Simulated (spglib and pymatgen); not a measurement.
YAlPd in P-62m

Space group P-62m (No. 189); a = b = 7.148 Å, c = 4.041 Å, α = β = 90.00°, γ = 120.00°

| atom | site | symmetry | x | y | z |
|---|---|---|---|---|---|
| Y | 3g | m2m | 0.4162 | 0.4162 | 0.5000 |
| Al | 3f | m2m | 0.0000 | 0.2351 | 0.0000 |
| Pd | 2c | -6.. | 0.3333 | 0.6667 | 0.0000 |
| Pd | 1b | -62m | 0.0000 | 0.0000 | 0.5000 |

All Y atoms are moved by 0.15 Å along [010], the rest is kept.

Task: Give the symmetry of the changed crystal and its independent sites.

Result: Orthorhombic, point group mm2 (order 4, from 12), Pearson symbol oS18. Geometry alone; nothing is said of energy. Sites in one of the equivalent settings:

Space group Amm2 (No. 38); a = 4.041 Å, b = 12.381 Å, c = 7.148 Å, α = 90.00°, β = 90.00°, γ = 90.00°

| atom | site | symmetry | x | y | z |
|---|---|---|---|---|---|
| Y | 4e | m.. | 0.5000 | 0.2081 | 0.2291 |
| Y | 2b | mm2 | 0.5000 | 0.5000 | 0.1048 |
| Al | 2a | mm2 | 0.0000 | 0.0000 | 0.2351 |
| Al | 4d | m.. | 0.0000 | 0.3824 | 0.3824 |
| Pd | 4d | m.. | 0.0000 | 0.3333 | 0.0000 |
| Pd | 2b | mm2 | 0.5000 | 0.5000 | 0.5000 |

Structure: Materials Project mp-12961, relaxed with DFT. (spglib and pymatgen; tolerance 0.01 Å.)
